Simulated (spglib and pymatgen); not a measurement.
Space group Pbcm (No. 57); a = 5.7682 Å, b = 7.9821 Å, c = 13.7354 Å, α = β = γ = 90.00°

| atom | site | symmetry | x | y | z |
|---|---|---|---|---|---|
| Pr | 8e | 1 | 0.3494 | 0.4033 | 0.0984 |
| Pr | 4d | ..m | 0.1281 | 0.7626 | 0.2500 |
| Ge | 4d | ..m | 0.3606 | 0.1111 | 0.2500 |
| Ge | 4c | 2.. | 0.1103 | 0.7500 | 0.0000 |
| Ru | 8e | 1 | 0.1470 | 0.0293 | 0.0896 |

Question: Decompose the zone-centre vibrations into irreducible representations and say which are IR or Raman active.

Answer: Point group mmm, 28 atoms in the primitive cell, 84 modes. Γ = 11Ag + 12B1g + 10B2g + 9B3g + 9Au + 10B1u + 12B2u + 11B3u. Acoustic: B1u + B2u + B3u. IR active: 9B1u + 11B2u + 10B3u. Raman active: 11Ag + 12B1g + 10B2g + 9B3g. Silent: 9Au. (Labels as in phonopy's character tables, standard setting.)

Question: Which tensor components does the point group allow?

Answer: 
```
Item                                                                                    Value
------------------------  -------------------------------------------------------------------
Point group                                                                               mmm
Centre of inversion                                                                       yes
Chiral (Sohncke) group                                                                     no
Spontaneous polarisation                                                            forbidden
Dielectric tensor                                       3 independent; non-zero ε11, ε22, ε33
Piezoelectric tensor                                                                 all zero
Elastic tensor            9 independent; non-zero C11, C12, C13, C22, C23, C33, C44, C55, C66
```

(Cartesian frame: a along x, b in the xy plane; Voigt indices.)

The structure is the DFT-relaxed one (GGA, GGA+U or r2SCAN) of Materials Project entry mp-1193872. Analysis: spglib and pymatgen, 0.01 Å.
